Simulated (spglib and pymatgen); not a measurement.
Simulated powder pattern, Fe Kα, λ = 1.93735 Å (kinematic, ideal powder, no thermal factors, no anomalous dispersion; the 14 strongest lines at most, above 1 %, up to 2θ = 90°):

```json
[
 {"2θ (°)": "24.42", "I/Imax (%)": "30"},
 {"2θ (°)": "34.81", "I/Imax (%)": "30"},
 {"2θ (°)": "38.07", "I/Imax (%)": "100"},
 {"2θ (°)": "41.79", "I/Imax (%)": "27"},
 {"2θ (°)": "45.75", "I/Imax (%)": "36"},
 {"2θ (°)": "50.05", "I/Imax (%)": "13"},
 {"2θ (°)": "56.45", "I/Imax (%)": "36"},
 {"2θ (°)": "58.74", "I/Imax (%)": "16"},
 {"2θ (°)": "59.53", "I/Imax (%)": "12"},
 {"2θ (°)": "60.06", "I/Imax (%)": "9.5"},
 {"2θ (°)": "64.57", "I/Imax (%)": "9.1"},
 {"2θ (°)": "80.73", "I/Imax (%)": "22"},
 {"2θ (°)": "85.89", "I/Imax (%)": "13"},
 {"2θ (°)": "86.58", "I/Imax (%)": "24"}
]
```

Which structure gives this pattern?
(A) PtSe2, P-3m1 (No. 164), a = b = 3.7173 Å, c = 5.8201 Å, α = β = 90.00°, γ = 120.00°
(B) PbSe2, I4/mcm (No. 140), a = b = 6.4773 Å, c = 7.8044 Å, α = β = γ = 90.00°
(C) PbSe, Fm-3m (No. 225), a = b = c = 6.1817 Å, α = β = γ = 90.00°
(D) HgSe, F-43m (No. 216), a = b = c = 6.1927 Å, α = β = γ = 90.00°

B, PbSe2, I4/mcm (No. 140), a = b = 6.4773 Å, c = 7.8044 Å, α = β = γ = 90.00°

Other candidates: PtSe2, DFT-relaxed, Materials Project mp-1115; HgSe, DFT-relaxed, Materials Project mp-820; PbSe, DFT-relaxed, Materials Project mp-2201.

The structure is the DFT-relaxed one (GGA, GGA+U or r2SCAN) of Materials Project entry mp-982261. (spglib and pymatgen; tolerance 0.01 Å.)
